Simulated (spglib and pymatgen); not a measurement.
AgMo6Br13 in P-1

Space group P-1 (No. 2); a = 9.572 Å, b = 9.705 Å, c = 14.768 Å, α = 96.60°, β = 102.63°, γ = 113.22°

```csv
atom,site,symmetry,x,y,z
Ag,2i,1,0.0454,0.2759,0.7722
Mo,2i,1,0.4617,0.3210,0.4154
Mo,2i,1,0.3687,0.5433,0.4047
Mo,2i,1,0.4510,0.0145,0.1161
Mo,2i,1,0.3085,0.0022,0.9376
Mo,2i,1,0.6014,0.2155,0.0243
Mo,2i,1,0.3238,0.3884,0.5403
Br,2i,1,0.4161,0.1681,0.5503
Br,2i,1,0.5101,0.4778,0.2835
Br,2i,1,0.1590,0.2541,0.3640
Br,2i,1,0.7422,0.2255,0.1997
Br,2i,1,0.3557,0.2220,0.0744
Br,2i,1,0.2342,0.6113,0.5285
Br,2i,1,0.0732,0.2280,0.5951
Br,2i,1,0.7444,0.5191,0.0632
Br,2i,1,0.1623,0.7988,0.0298
Br,2i,1,0.3953,0.0549,0.2908
Br,2i,1,0.1813,0.5924,0.2672
Br,2i,1,0.0460,0.0166,0.8509
Br,2i,1,0.5384,0.7980,0.1521
```

**Question.** Expand the sites to the full conventional cell.

**Answer.** 40 atoms, in fractional coordinates:

```
atom       x       y       z
----  ------  ------  ------
Ag    0.0454  0.2759  0.7722
Ag    0.9546  0.7241  0.2278
Mo    0.4617  0.3210  0.4154
Mo    0.5383  0.6790  0.5846
Mo    0.3687  0.5433  0.4047
Mo    0.6313  0.4567  0.5953
Mo    0.4510  0.0145  0.1161
Mo    0.5490  0.9855  0.8839
Mo    0.3085  0.0022  0.9376
Mo    0.6915  0.9978  0.0624
Mo    0.3986  0.7845  0.9757
Mo    0.6014  0.2155  0.0243
Mo    0.3238  0.3884  0.5403
Mo    0.6762  0.6116  0.4597
Br    0.4161  0.1681  0.5503
Br    0.5839  0.8319  0.4497
Br    0.4899  0.5222  0.7165
Br    0.5101  0.4778  0.2835
Br    0.1590  0.2541  0.3640
Br    0.8410  0.7459  0.6360
Br    0.2578  0.7745  0.8003
Br    0.7422  0.2255  0.1997
Br    0.3557  0.2220  0.0744
Br    0.6443  0.7780  0.9256
Br    0.2342  0.6113  0.5285
Br    0.7658  0.3887  0.4715
Br    0.0732  0.2280  0.5951
Br    0.9268  0.7720  0.4049
Br    0.2556  0.4809  0.9368
Br    0.7444  0.5191  0.0632
Br    0.1623  0.7988  0.0298
Br    0.8377  0.2012  0.9702
Br    0.3953  0.0549  0.2908
Br    0.6047  0.9451  0.7092
Br    0.1813  0.5924  0.2672
Br    0.8187  0.4076  0.7328
Br    0.0460  0.0166  0.8509
Br    0.9540  0.9834  0.1491
Br    0.4616  0.2020  0.8479
Br    0.5384  0.7980  0.1521
```

Structure: Materials Project mp-680482, relaxed with DFT. Analysis: spglib and pymatgen, 0.01 Å.
